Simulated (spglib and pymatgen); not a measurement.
LaAgSO in P4/nmm

Space group P4/nmm, origin choice 1 (No. 129); a = 4.092 Å, b = 4.092 Å, c = 9.102 Å, α = 90.00°, β = 90.00°, γ = 90.00°

```csv
atom,site,symmetry,x,y,z
La,2c,4mm,0.5000,0.0000,0.1350
Ag,2b,-4m2,0.5000,0.5000,0.5000
S,2c,4mm,0.0000,0.5000,0.3070
O,2a,-4m2,0.0000,0.0000,0.0000
```

Generate every atomic position in the conventional cell.

8 atoms, in fractional coordinates:

| atom | x | y | z |
|---|---|---|---|
| La | 0.0000 | 0.5000 | 0.8650 |
| La | 0.5000 | 0.0000 | 0.1350 |
| Ag | 0.0000 | 0.0000 | 0.5000 |
| Ag | 0.5000 | 0.5000 | 0.5000 |
| S | 0.0000 | 0.5000 | 0.3070 |
| S | 0.5000 | 0.0000 | 0.6930 |
| O | 0.0000 | 0.0000 | 0.0000 |
| O | 0.5000 | 0.5000 | 0.0000 |

Coordinates from mp-6625 of the Materials Project (computed, not measured). Worked out with spglib and pymatgen to 0.01 Å.
